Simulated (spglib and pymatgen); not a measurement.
Cs$_{4}$GeO$_{4}$: monoclinic, a = 11.6884 Å, b = 7.0872 Å, c = 11.3355 Å, α = 90.00°, β = 111.96°, γ = 90.00°.

Task: Give the spacings of the planes (-1 -2 3) and (213) and the angle between them.

Result: d(-1 -2 3) = 2.583 Å, d(213) = 2.392 Å, angle between normals 77.7°; both lie in the zone [-3 3 1].

Task: Compute d for (-1 2 3) and (1 -1 1) and their interplanar angle.

Result: d(-1 2 3) = 2.583 Å, d(1 -1 1) = 4.766 Å, angle between normals 100.4°; both lie in the zone [5 4 -1].

Task: Give the spacings of the planes (2 1 -1) and (232) and the angle between them.

Result: d(2 1 -1) = 4.478 Å, d(232) = 1.905 Å, angle between normals 45.5°; both lie in the zone [5 -6 4].

The structure is the DFT-relaxed one (GGA, GGA+U or r2SCAN) of Materials Project entry mp-779716. By spglib and pymatgen, symprec 0.01 Å.
